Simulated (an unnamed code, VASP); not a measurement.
**TiO2 (Anatase): VASP beside the unnamed code**

Wanted: the spread between two codes on one cell, functional and k mesh.

Calculated with the unnamed code; plane waves, with VASP 6.6.1 beside it; relaxation of cell and atoms at PBE with D3(BJ) and relaxation of cell and atoms at BLYP with D3(BJ).

## 1. The starting structure

It takes space group I4_1/amd (No. 141, tetragonal). Conventional cell: a = 3.784 Å, b = 3.784 Å, c = 9.515 Å, α = 90.00°, β = 90.00°, γ = 90.00°. Nearest to Ti lie 6 O at 1.93 to 1.98 Å. O has 3 Ti at 1.93 to 1.98 Å nearest. Farther neighbours and most contacts between anions are not listed.

## 2. VASP: relaxation of cell and atoms, PBE with D3(BJ)

The relaxed volume is the usual yardstick between codes: its relative difference is about their pressure difference at one cell divided by the bulk modulus.

Lines of VASP's logs that name or quote its potential files are left out.

INCAR

```
SYSTEM = TiO2
PREC = Accurate
ENCUT = 560
EDIFF = 1E-06
NELM = 100
ISMEAR = -1
SIGMA = 0.05
LREAL = .FALSE.
ALGO = Normal
GGA = PE
IVDW = 12
NBANDS = 30
LASPH = .TRUE.
LORBIT = 11
LWAVE = .FALSE.
LCHARG = .FALSE.
KPAR = 4
IBRION = 2
NSW = 60
ISIF = 3
EDIFFG = -0.01
```

POSCAR

```
TiO2
1.0
   -1.8921000000      1.8921000000      4.7573000000
    1.8921000000     -1.8921000000      4.7573000000
    1.8921000000      1.8921000000     -4.7573000000
Ti O
2 4
Direct
    0.0000000000      0.0000000000      0.0000000000
    0.7500000000      0.2500000000      0.5000000000
    0.2081000000      0.2081000000      0.0000000000
    0.9581000000      0.4581000000      0.5000000000
    0.5419000000      0.0419000000      0.5000000000
    0.7919000000      0.7919000000      0.0000000000
```

KPOINTS

```
Automatic mesh
0
Gamma
7 7 7
0 0 0
```

PAW data sets: Ti_sv and O (PBE family, release 64).

Command:

```console
mpirun -np 4 vasp_std
```

Numbers of over 12 decimals in the logs are rounded to 6 here.

The log of the run:

```text
[banner, memory and clock lines left out]
running    4 mpi-ranks, on    1 nodes
 distrk:  each k-point on    1 cores,    4 groups
 distr:  one band on    1 cores,    1 groups

 POSCAR found type information on POSCAR TiO
 POSCAR found :  2 types and       6 ions
 LDA part: xc-table for (Slater+PW92), standard interpolation
 POSCAR, INCAR and KPOINTS ok, starting setup
 FFT: planning ... GRIDC
 FFT: planning ... GRID_SOFT
 FFT: planning ... GRID
 WAVECAR not read
 entering main loop
       N       E                     dE             d eps       ncg     rms          rms(c)
DAV:   1     0.698392374822E+03    0.69839E+03   -0.25815E+04  2400   0.197E+03
DAV:   2     0.442171682616E+02   -0.65418E+03   -0.62199E+03  2654   0.565E+02
DAV:   3    -0.657508024959E+02   -0.10997E+03   -0.10739E+03  3484   0.210E+02
DAV:   4    -0.708100443489E+02   -0.50592E+01   -0.50533E+01  3508   0.461E+01
DAV:   5    -0.710143642601E+02   -0.20432E+00   -0.20427E+00  3220   0.745E+00    0.323E+01
DAV:   6    -0.542466838174E+02    0.16768E+02   -0.10436E+02  3174   0.979E+01    0.116E+01
DAV:   7    -0.539863034657E+02    0.26038E+00   -0.15255E+01  3104   0.321E+01    0.855E+00
DAV:   8    -0.538971161745E+02    0.89187E-01   -0.27351E+00  2922   0.166E+01    0.324E+00
DAV:   9    -0.538270512847E+02    0.70065E-01   -0.59448E-01  3346   0.683E+00    0.108E+00
DAV:  10    -0.538325588264E+02   -0.55075E-02   -0.80324E-02  2842   0.233E+00    0.486E-01
DAV:  11    -0.538288482215E+02    0.37106E-02   -0.26276E-02  3256   0.106E+00    0.117E-01
DAV:  12    -0.538288647467E+02   -0.16525E-04   -0.28097E-03  2728   0.515E-01    0.816E-02
DAV:  13    -0.538288090052E+02    0.55741E-04   -0.21918E-04  2798   0.162E-01    0.192E-02
DAV:  14    -0.538288171630E+02   -0.81578E-05   -0.70149E-05  3336   0.714E-02    0.163E-02
DAV:  15    -0.538288151788E+02    0.19842E-05   -0.21853E-05  3042   0.437E-02    0.296E-03
DAV:  16    -0.538288151899E+02   -0.11168E-07   -0.93056E-07  1380   0.108E-02
   1 F= -.55184406E+02 E0= -.55184406E+02  d E =-.551844E+02
[...]
2 F= -.55179925E+02 E0= -.55179925E+02  d E =0.448052E-02
[...]
3 F= -.55190588E+02 E0= -.55190588E+02  d E =-.618179E-02
[...]
4 F= -.55190585E+02 E0= -.55190585E+02  d E =-.617908E-02
 curvature:  -0.21 expect dE=-0.220E-04 dE for cont linesearch -0.123E-05
 ZBRENT: accuracy reached
 trial: gam=-0.01050 g(F)=  0.290E-05 g(S)=  0.100E-03 ort = 0.410E-03 (trialstep = 0.884E+00)
 search vector abs. value=  0.978E-04
 bond charge predicted
       N       E                     dE             d eps       ncg     rms          rms(c)
DAV:   1    -0.538493387091E+02    0.28185E-03   -0.13542E-02  2400   0.110E+00    0.102E-01
DAV:   2    -0.538492180582E+02    0.12065E-03   -0.70083E-04  2714   0.258E-01    0.578E-02
DAV:   3    -0.538491450527E+02    0.73006E-04   -0.22207E-04  2644   0.125E-01    0.145E-02
DAV:   4    -0.538491448155E+02    0.23716E-06   -0.35317E-05  3452   0.441E-02    0.114E-02
DAV:   5    -0.538491447589E+02    0.56610E-07   -0.24022E-06  1782   0.162E-02
   5 F= -.55190636E+02 E0= -.55190636E+02  d E =-.507561E-04
 trial-energy change:   -0.000051  1 .order   -0.000055   -0.000087   -0.000022
 step:   1.1889(harm=  1.1889)  dis= 0.00014  next Energy=   -55.190644 (dE=-0.588E-04)
 reached required accuracy - stopping structural energy minimisation
```

Hardware: 4 MPI ranks of Intel Xeon 6975P-C (Granite Rapids), shared host.

Parts of OUTCAR (step 2):

```text
ion  position               nearest neighbor table
   1  0.000  0.000  0.000-   5 1.93   4 1.93   5 1.93   4 1.93   3 1.98   6 1.98
   2  0.750  0.250  0.500-   6 1.93   3 1.93   6 1.93   3 1.93   4 1.98   5 1.98
   3  0.208  0.208  0.000-   2 1.93   2 1.93   1 1.98
   4  0.958  0.458  0.500-   1 1.93   1 1.93   2 1.98
   5  0.542  0.042  0.500-   1 1.93   1 1.93   2 1.98
   6  0.792  0.792  0.000-   2 1.93   2 1.93   1 1.98

  LATTYP: Found a body centered tetragonal cell.
 ALAT       =     3.7842000000
 C/A-ratio  =     2.5142962846

 Subroutine GETGRP returns: Found 16 space group operations
 (whereof  8 operations were pure point group operations)

The static configuration has the point symmetry D_2d.
 The point group associated with its full space group is D_4h.

 Found     40 irreducible k-points:

   k-points           NKPTS =     40   k-points in BZ     NKDIM =     40   number of bands    NBANDS=     30

   dimension x,y,z NGX =    42 NGY =   42 NGZ =   42
   dimension x,y,z NGXF=    84 NGYF=   84 NGZF=   84

   ENCUT  =  560.0 eV  41.16 Ry    6.42 a.u.  10.53 10.53 10.53*2*pi/ulx,y,z

   NELECT =      48.0000    total number of electrons

 k-points in reciprocal lattice and weights: Automatic mesh
   0.00000000  0.00000000  0.00000000       0.003
   0.14285714  0.00000000  0.00000000       0.023
   0.28571429  0.00000000  0.00000000       0.023
   0.42857143 -0.00000000  0.00000000       0.023
   0.14285714  0.14285714  0.00000000       0.023
   0.28571429  0.14285714  0.00000000       0.047
   0.42857143  0.14285714  0.00000000       0.047
  -0.42857143  0.14285714  0.00000000       0.047
  -0.28571429  0.14285714  0.00000000       0.047
[...]
-0.42857143  0.42857143  0.42857143       0.012
  -0.42857143 -0.42857143  0.42857143       0.006

 Edisp (eV)   -1.34096

 average (electrostatic) potential at core
       1 -77.2519       2 -77.2519       3 -70.3944       4 -70.3944       5 -70.3944
       6 -70.3944

 E-fermi :   4.4449

 k-point     1 :       0.0000    0.0000    0.0000
  band No.  band energies     occupation
    ...
     20       2.5357      2.00000
     21       2.5357      2.00000
     22       2.5392      2.00000
     23       2.8537      2.00000
     24       2.8537      2.00000
     25       5.4004      0.00000
     26       6.1175      0.00000
     27       7.2307      0.00000
     28       7.2307      0.00000
     29       7.2637      0.00000
    ...

 k-point     2 :       0.1429    0.0000    0.0000
  band No.  band energies     occupation
    ...
     20       2.1069      2.00000
     21       2.3933      2.00000
     22       2.5460      2.00000
     23       2.6061      2.00000
     24       2.8671      2.00000
     25       5.8362      0.00000
     26       6.1983      0.00000
     27       6.7811      0.00000
     28       6.9766      0.00000
     29       7.1799      0.00000
    ...

 k-point     3 :       0.2857    0.0000    0.0000
  band No.  band energies     occupation
    ...
     20       1.5491      2.00000
     21       1.8423      2.00000
     22       2.4987      2.00000
     23       2.5031      2.00000
     24       2.7648      2.00000
     25       6.2979      0.00000
     26       6.5903      0.00000
     27       6.6665      0.00000
     28       6.8452      0.00000
     29       7.1203      0.00000
    ...

 Edisp (eV)   -1.34149

  Total       0.00434     0.00434     0.05829     0.00000    -0.00000     0.00000
  in kB       0.10119     0.10119     1.35767     0.00000    -0.00000     0.00000
  external pressure =        0.52 kB  Pullay stress =        0.00 kB

  energy-cutoff  :      560.00
  volume of cell :       68.79
      direct lattice vectors                 reciprocal lattice vectors
    -1.896333514  1.896333514  4.782262727     0.000000000  0.263666700  0.104553018
     1.896333514 -1.896333514  4.782262727     0.263666700  0.000000000  0.104553018
     1.896333514  1.896333514 -4.782262727     0.263666700  0.263666700  0.000000000

 POSITION                                       TOTAL-FORCE (eV/Angst)
 -----------------------------------------------------------------------------------
      0.00000      0.00000      0.00000        -0.000000     -0.000000      0.000000
     -0.00000      1.89633      2.39113        -0.000000     -0.000000      0.000000
      0.00000      0.00000      1.99319        -0.000000     -0.000000     -0.007069
      0.00000      1.89633      4.38432         0.000000      0.000000     -0.007069
     -0.00000      1.89633      0.39794         0.000000      0.000000      0.007069
      0.00000      0.00000      7.57134         0.000000      0.000000      0.007069
 -----------------------------------------------------------------------------------
    total drift:                                0.000000     -0.000000     -0.000000

  FREE ENERGIE OF THE ION-ELECTRON SYSTEM (eV)
  ---------------------------------------------------
  free  energy   TOTEN  =       -55.1906357730 eV

  energy  without entropy=      -55.1906357729  energy(sigma->0) =      -55.19063577

 reached required accuracy - stopping structural energy minimisation

 total charge
# of ion       s       p       d       tot
------------------------------------------
    1        2.223   6.294   1.741  10.258
    2        2.223   6.294   1.741  10.258
    3        1.570   3.502   0.000   5.072
    4        1.570   3.502   0.000   5.072
    5        1.570   3.502   0.000   5.072
    6        1.570   3.502   0.000   5.072
--------------------------------------------------
tot         10.724  26.596   3.482  40.802

[... 3 further parts left out ...]
```

## 3. The unnamed code: relaxation of cell and atoms, PBE with D3(BJ)

The unnamed code runs on its default PAW (the set named soft_2) files.

The same cell, functional, mesh and smearing now go to the unnamed code, which takes its cutoff from its data sets.

input.yaml

```yaml
crystal:
  lattice:
    - [-1.8921, 1.8921, 4.7573]
    - [1.8921, -1.8921, 4.7573]
    - [1.8921, 1.8921, -4.7573]
  atoms:
    - { symbol: Ti, position: [0.0, 0.0, 0.0] }
    - { symbol: Ti, position: [0.75, 0.25, 0.5] }
    - { symbol: O, position: [0.2081, 0.2081, 0.0] }
    - { symbol: O, position: [0.9581, 0.4581, 0.5] }
    - { symbol: O, position: [0.5419, 0.0419, 0.5] }
    - { symbol: O, position: [0.7919, 0.7919, 0.0] }
hamiltonian:
  xc: pbe
  pseudopotentials: { kind: paw }
  dispersion: d3bj
kpoints:
  mp_grid: { grid: [7, 7, 7] }
scf:
  occupations: { method: fermi_dirac, width: 0.05 }
relax:
  f_tol: 0.01
  max_steps: 60
  cell: { stress_tol: 0.05 }
output:
  forces: true
  stress: true
```

Command:

```console
dft run input.yaml --threads 4 --pin off --max-ram 9216MiB --backend cpu --events-out ev --progress --plain --runs-dir out
```

The log of the run:

```text
basis.fft_grid_basis auto: the FFT boxes are laid along the combinations [[1, 0, 1], [0, 1, 1], [0, 0, 1]] of the cell's own vectors, 3.784, 3.784 and 5.458 Å long. The dense box has 27×27×40 points. Along the cell's own vectors, as sized, it would have 40×40×40, 2.19 times as many. Of the 16 symmetry operations that the crystal satisfies within crystal.symmetry.tolerance (time reversal apart; of a slab, those that k [...]
Engine: dft, aarch64-unknown-linux-gnu
Pseudopotentials: kind: paw
Pseudopotential: Ti, paw, valence charge 12, recommended cutoff 420 eV (normal), Ti.paw
Pseudopotential: O, paw, valence charge 6, recommended cutoff 420 eV (normal), O.paw
Functional definition: PBE
  parameter kappa = 0.804
  parameter beta = 0.066725
  exchange = pbe_x(kappa = kappa, mu = beta*pi^2/3)
  correlation = pbe_c(beta = beta)
Crystal: 6 atoms, lattice volume = 68.125 Å³
Basis set: ecut = 420 eV, 1315 PW (Γ), FFT grids on a1+a3, a2+a3, a3, exchange–correlation on 54×54×80 points (8 copies of the dense FFT grid, shifted against one another)
Bands: 30, of which v1, the nominal top of the filled ones, is band 24 counted from 1 (23 counted from 0)
Symmetry: 16 space group operations
Space group: I41/amd (ITA 141), of the structure as read, at distance tolerance 4.1e-5 Å
k-points: 40 of 343
Non-local potential: Ti, projectors of the file, l = 0: 3, l = 1: 2, l = 2: 3, l = 3: 1
Non-local potential: O, projectors of the file, l = 0: 2, l = 1: 2, l = 2: 1
PAW form: soft (Blöchl's): semilocal exchange-correlation on the pseudo side does not see the compensation charge
PAW one-centre angular grid: Ti, 590 points (default); XC on 64 Gauss nodes
PAW one-centre angular grid: O, 110 points (default); XC on 64 Gauss nodes
Initial density: superposition of atomic densities (neutral atoms: chi_scale 0, normalization atom), corrected by the library's trained network
Initial wavefunctions: pseudopotential atomic-orbital guess
Functional: x = pbe(κ = 0.804, μ = 0.219515), c = pbe(β = 0.066725)
SCF iter   1: F=—  HF=-7278.825220 eV  |F-HF|=—  |Δ(HF+E_count)|=         —  Δρ=3.44e-3  dr2=3.14e-3  ethr=1.77e-3  ⟨swp⟩=4.8  Hψ=4904  notcnv=0
preconditioner: auto → none  [insulator: Δε(μ)=2.136 eV  Ē_g=9.666 eV  σ=0.050 eV  W_gap=1.00  n_scr=14 (ndim 8)  ℏωp=25.4 eV  f_vac=0.102  D(μ)=0.00/eV (n_scr^D=0)  ε∞_Penn≈7.9]
SCF iter   2: F=—  HF=-7278.826858 eV  |F-HF|=—  |Δ(HF+E_count)|=   1.64e-3  Δρ=2.63e-3  dr2=3.48e-3  ethr=6.54e-6  ⟨swp⟩=2.9  Hψ=2598  notcnv=0  defer=63
SCF iter   3: F=—  HF=-7278.826723 eV  |F-HF|=—  |Δ(HF+E_count)|=   1.35e-4  Δρ=1.47e-3  dr2=1.01e-3  ethr=6.54e-6  ⟨swp⟩=2.0  Hψ=1894  notcnv=0  defer=63
SCF iter   4: F=—  HF=-7278.826838 eV  |F-HF|=—  |Δ(HF+E_count)|=   1.15e-4  Δρ=6.29e-4  dr2=1.72e-4  ethr=2.10e-6  ⟨swp⟩=2.1  Hψ=1364  notcnv=0  defer=63
SCF iter   5: F=—  HF=-7278.826876 eV  |F-HF|=—  |Δ(HF+E_count)|=   3.78e-5  Δρ=1.36e-4  dr2=8.12e-6  ethr=3.58e-7  ⟨swp⟩=2.0  Hψ=1487  notcnv=0  defer=63
SCF iter   6: F=—  HF=-7278.826737 eV  |F-HF|=—  |Δ(HF+E_count)|=   1.39e-4  Δρ=1.25e-5  dr2=2.57e-8  ethr=2.08e-10  ⟨swp⟩=3.6  Hψ=5351  notcnv=0
SCF iter   7: F=-7278.826737 eV  HF=-7278.826737 eV  |F-HF|=7.28e-12  |Δ(HF+E_count)|=   6.01e-8  Δρ=1.38e-6  dr2=6.73e-10  ethr=5.36e-11  ⟨swp⟩=1.9  Hψ=3956  notcnv=0
SCF 1 converged in 7 iterations: F = -7278.826737 eV  dr2 = 6.73e-10
  greatest PAW one-centre occupation: 0.999 electrons in one spin orbital (limit 2), on the Ti atom at site 1 (counted from 0), in its partial waves of l = 0
relax step   1: F+E_penalty+E_count = -7278.82673695 eV  Δ(F+E_penalty+E_count) = +0.000e0 eV  max|allowed force component| = 1.087e-1 eV/Å  Δτ_max = 0.0000 Å  P = +1.701 GPa  Ω = 68.125 Å³  (7 SCF iters, dr2 threshold 1.00e-7 eV, accepted)
[...]
relax step   2: F+E_penalty+E_count = -7278.82825420 eV  Δ(F+E_penalty+E_count) = -1.517e-3 eV  max|allowed force component| = 5.105e-2 eV/Å  Δτ_max = 0.0009 Å  P = +0.498 GPa  Ω = 68.468 Å³  energy of the carried Pulay correction = -1.455e-3 eV  (5 SCF iters, dr2 threshold 6.00e-7 eV, accepted)
[...]
relax step   3: F+E_penalty+E_count = -7278.82816618 eV  Δ(F+E_penalty+E_count) = +8.802e-5 eV  max|allowed force component| = 8.491e-3 eV/Å  Δτ_max = 0.0008 Å  P = -0.042 GPa  Ω = 68.618 Å³  energy of the carried Pulay correction = -2.088e-3 eV  (5 SCF iters, dr2 threshold 6.00e-7 eV, accepted)
[...]
relax step   4: F+E_penalty+E_count = -7278.82827565 eV  Δ(F+E_penalty+E_count) = -1.095e-4 eV  max|allowed force component| = 2.818e-3 eV/Å  Δτ_max = 0.0004 Å  P = +0.004 GPa  Ω = 68.607 Å³  energy of the carried Pulay correction = -2.043e-3 eV  (4 SCF iters, dr2 threshold 6.81e-8 eV, accepted)
[...]
relax step   5: F+E_penalty+E_count = -7278.83053696 eV  Δ(F+E_penalty+E_count) = -2.261e-3 eV  max|allowed force component| = 2.713e-3 eV/Å  Δτ_max = 0.0000 Å  P = +0.064 GPa  Ω = 68.607 Å³  stress off target by 1.08e-1 GPa  SCF on the basis re-selected at this cell (its energy is not comparable with the rows above)  (7 SCF iters)
[...]
relax step   6: F+E_penalty+E_count = -7278.83039124 eV  Δ(F+E_penalty+E_count) = +1.457e-4 eV  max|allowed force component| = 1.895e-4 eV/Å  Δτ_max = 0.0013 Å  P = +0.001 GPa  Ω = 68.647 Å³  energy of the carried Pulay correction = -1.726e-4 eV  (4 SCF iters, dr2 threshold 2.91e-8 eV, accepted)
[...]
relax step   7: F+E_penalty+E_count = -7278.83056410 eV  Δ(F+E_penalty+E_count) = -1.729e-4 eV  max|allowed force component| = 1.966e-4 eV/Å  Δτ_max = 0.0000 Å  P = +0.003 GPa  Ω = 68.647 Å³  stress off target by 1.39e-2 GPa  SCF on the basis re-selected at this cell (its energy is not comparable with the rows above)  (5 SCF iters)
basis re-selected at this cell: Δ(F+E_penalty+E_count) = -1.729e-4 eV, ΔP = +0.002 GPa vs the last step (what re-selecting the basis moved, of the pressure what is left beyond the Pulay correction that the steps carried, after the strain that the cell walked since its last selection, with what the two solves' SCF thresholds leave and, on support functions, any second-order correction that the steps lacked; it is no m [...]
SCF converged after 5 iterations
Free energy (F): -7278.830564 eV
Harris-Foulkes:  -7278.830564 eV  (|F-HF|=0.00e0)
Internal energy: -7278.830564 eV  (E = F + TS)
E sigma→0 (E₀):  -7278.830564 eV
Fermi energy:    8.334154 eV
--- Per-component energies (eV) ---
  E_band       = -459.821882
  E_kinetic    = 1247.268931
  E_local      = -3578.966527  (includes V_loc(G=0)·N_el)
  E_nonlocal   = 196.496237
  E_hartree    = 1387.611985
  E_xc         = -492.679381
  E_vxc        = -623.917594  (∫ρ·V_xc dr)
  E_paw        = -2722.118048  (= ΣΔE_a)
  E_vpaw       = -475.936906  (= ΣTr[D̂ρ^β])
  E_aug_tail   = 0.010080  (compensation charges beyond the density's cutoff)
  E_ewald      = -3315.109042
  E_disp       = -1.344799  (pairwise vdW)
  E_smearing   = -0.000000  (= −TS)
  E_closure    = -0.000000  (closes the sum)
  Σ components = -7278.830564   (vs F -7278.830564, Δ=0.00e0)
--- Forces (eV/Å), atoms counted from 1 ---
  atom   1  Ti     0.00000000    -0.00000000     0.00000000
  atom   2  Ti     0.00000000    -0.00000000     0.00000000
  atom   3  O     -0.00000000    -0.00000000     0.00019661
  atom   4  O      0.00000000    -0.00000000     0.00019661
  atom   5  O     -0.00000000    -0.00000000    -0.00019661
  atom   6  O      0.00000000    -0.00000000    -0.00019661
  max |Σ_I F_I| component: 2.01e-17 eV/Å
--- Stress (GPa, compression-positive) ---
       -0.002228      -0.000000      -0.000000
       -0.000000      -0.002228       0.000000
       -0.000000       0.000000       0.013932
  P = ⅓ Tr σ = 0.0032 GPa (0.032 kbar)
--- Relaxed structure (5 steps of the walk, 5 accepted, 2 SCFs on fresh bases) ---
  F+E_penalty+E_count = -7278.83056410 eV   max|allowed force component| = 1.966e-4 eV/Å   (the final SCF, on the basis selected at the relaxed cell)
  cell:  # Å, volume = 68.6472 Å³
    - [-1.893677, 1.893677, 4.785765]
    - [1.893677, -1.893677, 4.785765]
    - [1.893677, 1.893677, -4.785765]
  atoms:
    - { symbol: Ti, position: [0, 0, 0] }
    - { symbol: Ti, position: [0.75, 0.250000, 0.5] }
    - { symbol: O, position: [0.208099, 0.208099, 0] }
    - { symbol: O, position: [0.958099, 0.458099, 0.500000] }
    - { symbol: O, position: [0.541901, 0.041901, 0.500000] }
    - { symbol: O, position: [0.791901, 0.791901, 0] }
```

Wall time 6.1 s (4 threads of Arm Neoverse V2, shared host); peak memory 0.41 GiB; 22 s of CPU time.

## 4. Differences

Known differences besides the PAW data sets themselves: both relaxations stop at a tolerance, which leaves soft axes loose, and VASP keeps its plane-wave basis; the cutoff is 420 eV in the unnamed code and 560 eV in VASP; the unnamed code adds a Pulay correction to the stress that steers its cell, VASP none. Total energies have different zeros and are not compared.

The two programs side by side:

| quantity | unnamed code | VASP | difference |
| --- | --- | --- | --- |
| volume (Å³) | 68.65 | 68.79 | -0.21 % |
| edge a after relaxation, in the typed setting (Å) | 5.484 | 5.483 | +0.02 % |

The walks stopped with 0.00 GPa left in the unnamed code and 0.05 GPa in VASP; each walk ends within a tolerance, so the volume difference is uncertain by about these residues over the bulk modulus, most in soft cells.

(Part 1 of 2 ends here.)

[Lines on the potential files, build, host, timing and source positions are cut from VASP's logs without a mark.]

[Logs are printed without paths, hosts, clocks, repeated set-up lines and the standing remarks that a program may print on its own settings, such as how far it seeks lower states.]

[Hosts, paths, dates, database ids (printed as entryN), source tags and the programs' standing remarks are cut or masked in the printed files.]
